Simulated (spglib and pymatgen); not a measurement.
ErCuSn in P6₃/mmc

Space group P6₃/mmc (No. 194); a = b = 4.5205 Å, c = 7.2580 Å, α = β = 90.00°, γ = 120.00°

| atom | site | symmetry | x | y | z |
|---|---|---|---|---|---|
| Er | 2a | -3m. | 0.0000 | 0.0000 | 0.0000 |
| Cu | 2d | -6m2 | 0.6667 | 0.3333 | 0.2500 |
| Sn | 2c | -6m2 | 0.3333 | 0.6667 | 0.2500 |

Q: Expand the sites to the full conventional cell.

A: 6 atoms, in fractional coordinates:

```json
[
 {"atom": "Er", "x": "0.0000", "y": "0.0000", "z": "0.0000"},
 {"atom": "Er", "x": "0.0000", "y": "0.0000", "z": "0.5000"},
 {"atom": "Cu", "x": "0.3333", "y": "0.6667", "z": "0.7500"},
 {"atom": "Cu", "x": "0.6667", "y": "0.3333", "z": "0.2500"},
 {"atom": "Sn", "x": "0.3333", "y": "0.6667", "z": "0.2500"},
 {"atom": "Sn", "x": "0.6667", "y": "0.3333", "z": "0.7500"}
]
```

The structure is the DFT-relaxed one (GGA, GGA+U or r2SCAN) of Materials Project entry mp-1018685. By spglib and pymatgen, symprec 0.01 Å.
